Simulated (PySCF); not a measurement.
Gas-phase reaction: 2 AlH3.NH3 → Al2H6 + 6 H + N2

Energies from PySCF, thermal terms from the rigid-rotor harmonic-oscillator model, ideal gas at 1 bar. † marks an energy on the PBE0/def2-TZVP geometry and frequencies; other levels use their own. MP2 freezes the core. 6-31G* has spherical d functions here. Open shells (unrestricted): H (multiplicity 2); the rest are closed-shell singlets. Adducts (AlH3.NH3) have no counterpoise correction, and HF, PBE, BLYP, B3LYP and PBE0 lack dispersion. AlH3.NH3, Al2H6: computed as isolated molecules; such fragments, hydroxides, amides, oligomers or adducts are transient or little studied in the gas. MP2 isn't extrapolated to the basis-set limit.

```tsv
level	ΔH°(298 K), kJ
HF/6-31G*	1117
HF/def2-TZVP†	…
M06-2X/def2-TZVP†	1460
MP2/def2-SVP†	…
MP2/def2-TZVPP†	1402
PBE/def2-SVP	…
PBE/def2-TZVP†	1425
PBE0/def2-SVP†	1465
PBE0/def2-TZVP	…
ωB97M-V/def2-TZVP†	1476
```

Question: Fill in the missing entries.

Answer: 
- HF/def2-TZVP†, ΔH°(298 K), kJ: 1135
- MP2/def2-SVP†, ΔH°(298 K), kJ: 1341
- PBE/def2-SVP, ΔH°(298 K), kJ: 1440
- PBE0/def2-TZVP, ΔH°(298 K), kJ: 1451
